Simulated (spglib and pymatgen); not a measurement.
```cif
data_Ge8Se20Sr8
_chemical_formula_sum 'Sr8 Ge8 Se20'
_space_group_name_H-M_alt 'P21/c'
_space_group_IT_number 14
_space_group_name_Hall '-P 2ybc'
_cell_length_a 8.52535
_cell_length_b 12.39349
_cell_length_c 12.20325
_cell_angle_alpha 90.000
_cell_angle_beta 130.619
_cell_angle_gamma 90.000
loop_
_atom_site_label
_atom_site_type_symbol
_atom_site_symmetry_multiplicity
_atom_site_Wyckoff_symbol
_atom_site_fract_x
_atom_site_fract_y
_atom_site_fract_z
_atom_site_occupancy
Sr1 Sr 4 e 0.46280 0.30230 0.02270 1
Sr2 Sr 4 e 0.01270 0.66210 0.46720 1
Ge1 Ge 4 e 0.51390 0.48120 0.31130 1
Ge2 Ge 4 e 0.15890 0.55060 0.16240 1
Se1 Se 4 e 0.90400 0.41070 0.06000 1
Se2 Se 4 e 0.06410 0.70370 0.21940 1
Se3 Se 4 e 0.25460 0.44160 0.46050 1
Se4 Se 4 e 0.32570 0.00880 0.28760 1
Se5 Se 4 e 0.48130 0.28970 0.29530 1
```

Question: Decompose the zone-centre vibrations into irreducible representations and say which are IR or Raman active.

Answer: Point group 2/m, 36 atoms in the primitive cell, 108 modes. Γ = 27Ag + 27Bg + 27Au + 27Bu. Acoustic: Au + 2Bu. IR active: 26Au + 25Bu. Raman active: 27Ag + 27Bg. Silent: none. (Labels as in phonopy's character tables, standard setting.)

Structure: Materials Project mp-18112, relaxed with DFT. (spglib and pymatgen; tolerance 0.01 Å.)
